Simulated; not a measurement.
Li2S (antifluorite type), cell Li64S32, fixed volume of 15.60 Å³/atom; nuclei sampled as classical particles and, by path-integral MD with a finite ring of beads, as quantum ones (0.6 ps or more). These are PBE (plane waves, PAW) values and carry that method's errors. One k-point; classical U_iso scaled to the target temperature; U_iso is uncertain by up to 2 %.

```csv
T (K),beads,3k_BT/2 (meV),quantum kinetic energy (meV/atom),"U_iso of Li, classical (Å²)","U_iso of Li, quantum (Å²)"
100,8,12.9,28.3,0.0041,0.0083
300,5,38.8,?,0.013,0.014
600,3,77.6,81.2,0.028,0.028
```

**Question.** Use an Einstein model of the phonons, K = (3/4)ħω coth(ħω/2k_BT), fixed at the 100 K row, to predict the withheld kinetic energy.

**Answer.** K = 28.3 meV at 100 K needs ħω = 37 meV. At 300 K this gives 45.1 meV; the path-integral run gave 45.5 meV, 0.4 meV above the model, which puts all modes at one frequency.
